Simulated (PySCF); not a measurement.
Gas-phase reaction: 2 SnF2 + 2 HF + 2 Cl = 2 SnHCl + 3 F2

Method: PySCF energies plus ideal-gas RRHO corrections (1 bar). † marks an energy on the PBE0/def2-TZVP geometry and frequencies. MP2 and CCSD(T) freeze the core. Open shells (unrestricted): Cl (multiplicity 2); the rest are closed-shell singlets. Spin-orbit splitting is ignored; it lowers the true energy and changes the entropy of Cl. B3LYP is the form with VWN-RPA correlation. Sn: scalar-relativistic def2 core potential, no spin-orbit coupling. SnHCl: computed as isolated molecules; such fragments, hydroxides, amides, oligomers or adducts are transient or little studied in the gas. MP2 isn't extrapolated to the basis-set limit. CCSD(T) isn't extrapolated to the basis-set limit.

MP2/def2-TZVPP† gives ΔH°(298 K) = 1463 kJ.

Task: What do PBE0/def2-SVP†, B3LYP/def2-TZVP†, CCSD(T)/def2-TZVPP† give?

Result: PBE0/def2-SVP†: 1252 kJ; B3LYP/def2-TZVP†: 1367 kJ; CCSD(T)/def2-TZVPP†: 1382 kJ. For scale, ΔH°(298 K) is 1463 kJ at this level, 1353 kJ at ωB97M-V/def2-TZVP†, and runs from 978 to 1606 kJ over the 18 levels computed.
